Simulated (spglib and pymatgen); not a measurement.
```cif
data_B8Os8Sm2
_chemical_formula_sum 'Sm2 B8 Os8'
_space_group_name_H-M_alt 'P42/n :1'
_space_group_IT_number 86
_space_group_name_Hall 'P 4n -1n'
_cell_length_a 7.59442
_cell_length_b 7.59442
_cell_length_c 4.01884
_cell_angle_alpha 90.000
_cell_angle_beta 90.000
_cell_angle_gamma 90.000
loop_
_space_group_symop_operation_xyz
  'x, y, z'
  '-y+1/2, x+1/2, z+1/2'
  '-x, -y, z'
  'y+1/2, -x+1/2, z+1/2'
  '-x+1/2, -y+1/2, -z+1/2'
  'y, -x, -z'
  'x+1/2, y+1/2, -z+1/2'
  '-y, x, -z'
loop_
_atom_site_label
_atom_site_type_symbol
_atom_site_symmetry_multiplicity
_atom_site_Wyckoff_symbol
_atom_site_fract_x
_atom_site_fract_y
_atom_site_fract_z
_atom_site_occupancy
Sm1 Sm 2 a 0.00000 0.00000 0.00000 1
B1 B 8 g 0.33501 0.21710 0.11213 1
Os1 Os 8 g 0.60709 0.14603 0.11306 1
```

Problem. Compute the powder pattern for Cu Kα radiation (λ = 1.54184 Å).

Solution. Simulated powder pattern, Cu Kα, λ = 1.54184 Å (kinematic, ideal powder, no thermal factors, no anomalous dispersion; the 30 strongest lines at most, above 1 %, up to 2θ = 90°):

```csv
2θ (°),d (Å),I/Imax (%),hkl
16.51,5.370,32,(110)
25.07,3.552,5.0,(101)
27.73,3.218,21,(111)
32.44,2.760,4.4,(201)
34.58,2.594,100,(121)+(211)
37.45,2.402,61,(310)+(130)
40.40,2.233,33,(221)
43.92,2.062,18,(131)+(311)
46.76,1.943,30,(102)
47.91,1.899,13,(400)
48.82,1.866,25,(321)+(231)
54.00,1.698,10.0,(240)+(420)
54.83,1.674,4.3,(141)+(411)
58.66,1.574,15,(302)
60.03,1.541,4.3,(312)+(132)
62.34,1.489,8.9,(510)+(150)
65.72,1.421,13,(501)+(431)
67.01,1.397,3.9,(151)+(511)
69.19,1.358,18,(412)+(142)
70.09,1.343,8.5,(440)
70.81,1.331,7.6,(251)+(521)
72.59,1.302,3.9,(350)+(530)
76.43,1.246,4.0,(213)+(123)
76.96,1.239,5.4,(531)+(351)
79.02,1.212,16,(342)+(502)
80.05,1.199,8.2,(223)
80.57,1.192,5.1,(161)+(611)
82.44,1.170,5.2,(133)+(313)
84.14,1.151,5.4,(261)+(621)
86.00,1.130,4.3,(233)+(323)
```

Structure: Materials Project mp-1189226, relaxed with DFT. By spglib and pymatgen, symprec 0.01 Å.
